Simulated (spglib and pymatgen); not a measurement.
Space group Cmcm (No. 63); a = 4.494 Å, b = 19.346 Å, c = 4.575 Å, α = β = γ = 90.00°

```json
[
 {"atom": "Li", "site": "4c", "symmetry": "m2m", "x": "0.0000", "y": "0.6741", "z": "0.2500"},
 {"atom": "Pr", "site": "4c", "symmetry": "m2m", "x": "0.0000", "y": "0.1056", "z": "0.7500"},
 {"atom": "Sn", "site": "4c", "symmetry": "m2m", "x": "0.0000", "y": "0.5433", "z": "0.2500"},
 {"atom": "Sn", "site": "4c", "symmetry": "m2m", "x": "0.0000", "y": "0.2506", "z": "0.2500"}
]
```

**Question.** List all atoms of the conventional cell.

**Answer.** 16 atoms, in fractional coordinates:

```json
[
 {"atom": "Li", "x": "0.0000", "y": "0.3259", "z": "0.7500"},
 {"atom": "Li", "x": "0.0000", "y": "0.6741", "z": "0.2500"},
 {"atom": "Li", "x": "0.5000", "y": "0.1741", "z": "0.2500"},
 {"atom": "Li", "x": "0.5000", "y": "0.8259", "z": "0.7500"},
 {"atom": "Pr", "x": "0.0000", "y": "0.1056", "z": "0.7500"},
 {"atom": "Pr", "x": "0.0000", "y": "0.8944", "z": "0.2500"},
 {"atom": "Pr", "x": "0.5000", "y": "0.3944", "z": "0.2500"},
 {"atom": "Pr", "x": "0.5000", "y": "0.6056", "z": "0.7500"},
 {"atom": "Sn", "x": "0.0000", "y": "0.4567", "z": "0.7500"},
 {"atom": "Sn", "x": "0.0000", "y": "0.5433", "z": "0.2500"},
 {"atom": "Sn", "x": "0.5000", "y": "0.0433", "z": "0.2500"},
 {"atom": "Sn", "x": "0.5000", "y": "0.9567", "z": "0.7500"},
 {"atom": "Sn", "x": "0.0000", "y": "0.2506", "z": "0.2500"},
 {"atom": "Sn", "x": "0.0000", "y": "0.7494", "z": "0.7500"},
 {"atom": "Sn", "x": "0.5000", "y": "0.2494", "z": "0.7500"},
 {"atom": "Sn", "x": "0.5000", "y": "0.7506", "z": "0.2500"}
]
```

The structure is the DFT-relaxed one (GGA, GGA+U or r2SCAN) of Materials Project entry mp-1078879. (spglib and pymatgen; tolerance 0.01 Å.)
